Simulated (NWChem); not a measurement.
System: C4H8O; SMILES C[C@@H]1C[C@H]1O

```xyz
13

C     -0.4874     1.9140    -0.0965
C     -0.0654     0.5753     0.4457
C      1.2254    -0.0711     0.0081
C     -0.0779    -0.6585    -0.4126
O     -0.4062    -1.8864     0.1386
H     -1.5762     2.0619    -0.0115
H     -0.2207     2.0129    -1.1607
H      0.0053     2.7396     0.4417
H     -0.3318     0.3830     1.4915
H      1.8378     0.4363    -0.7429
H      1.7854    -0.6384     0.7557
H     -0.3671    -0.5223    -1.4664
H     -1.3644    -1.9205     0.2296
```
Atoms are numbered in this order, from 1.

Results from NWChem. Geometry: optimised at PBE0/def2-SVP. No frequency run checked for a minimum. Level: PBE/def2-SVP with COSMO at NWChem's default radii, gas-phase geometry; rows give the dielectric constant.

For dielectric constant 11.7:

* **electrostatic solvation energy (kcal/mol)**: -4.1
* **dipole in solution (D)**: 1.90

### Question
What are these values for dielectric constant 2.4?

### Answer
The electrostatic solvation energy (kcal/mol) comes out as -2.5. The dipole in solution (D) comes out as 1.73.
